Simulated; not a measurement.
Dissociation curve of PH, triplet.

Computed with: UHF/cc-pVTZ; UMP2 = MP2 on UHF/cc-pVTZ, frozen core run with an electronic-structure code; CASSCF(6,5)/cc-pVTZ; MRCISD+Q = FIC MRCISD+Q on CASSCF(6,5)/cc-pVTZ, frozen core; NEVPT2 = SC NEVPT2 on CASSCF(6,5)/cc-pVTZ, frozen core; NEVPT4(SD) = FIC NEVPT4(SD) on CASSCF(6,5)/cc-pVTZ, frozen core; UCCSDT = CCSDT on UHF/cc-pVTZ, frozen core; UCCSDT(Q) = CCSDT(Q) on UHF/cc-pVTZ, frozen core; UKS-B3LYP = unrestricted B3LYP/cc-pVTZ run with an electronic-structure code; UKS-PBE0 = unrestricted PBE0/cc-pVTZ; UKS-PBE = unrestricted PBE/cc-pVTZ run with an electronic-structure code; FCI = unnamed code with full CI/cc-pVTZ, frozen core.

All curves are set to zero at 1.43 Å and compared with full CI in the same basis at 1.43, 1.50, 1.51, 1.56, 1.66, 1.74, 1.92, 2.11, 2.39, 2.54, 2.84, 3.12, 3.56, 3.85, 4.29, 5.01, 5.68 Å.

Task: Which method stays most parallel to full CI over these points, and which least?

Result: UCCSDT(Q) has the smallest spread and UHF the largest. In order (kcal/mol): UCCSDT(Q) 0.16, MRCISD+Q 0.40, UCCSDT 0.41, NEVPT4(SD) 1.04, NEVPT2 3.67, UKS-PBE0 5.11, UKS-PBE 5.54, UKS-B3LYP 6.34, CASSCF(6,5) 10.55, UMP2 12.58, UHF 24.05.

Errors against full CI at some of the points (kcal/mol):

```csv
method,1.74 Å,2.11 Å,2.84 Å,3.56 Å,5.68 Å
UCCSDT(Q),0.0,0.0,0.0,0.0,-0.1
MRCISD+Q,0.1,0.1,-0.2,-0.3,-0.3
UCCSDT,0.0,0.1,0.2,0.0,-0.1
NEVPT4(SD),-0.1,-0.3,-0.9,-1.0,-1.0
NEVPT2,-0.5,-1.5,-3.1,-3.5,-3.7
UKS-PBE0,0.6,3.6,3.9,3.3,3.3
UKS-PBE,-1.4,-0.6,3.4,3.9,4.1
UKS-B3LYP,0.1,2.0,4.8,5.8,6.3
"CASSCF(6,5)",-1.6,-4.3,-9.1,-10.3,-10.5
UMP2,1.9,8.0,-1.8,-4.3,-4.6
UHF,3.3,2.2,-15.0,-18.5,-19.0
```

The unrestricted determinant behind UHF, UMP2, UCCSDT, UCCSDT(Q) is spin-contaminated at 1.92 to 5.68 Å (<S²> up to 3.0, against 2.00 for a pure triplet). The unrestricted determinant behind UKS-B3LYP, UKS-PBE0, UKS-PBE is spin-contaminated at 2.39 to 5.68 Å (<S²> up to 3.0, against 2.00 for a pure triplet).
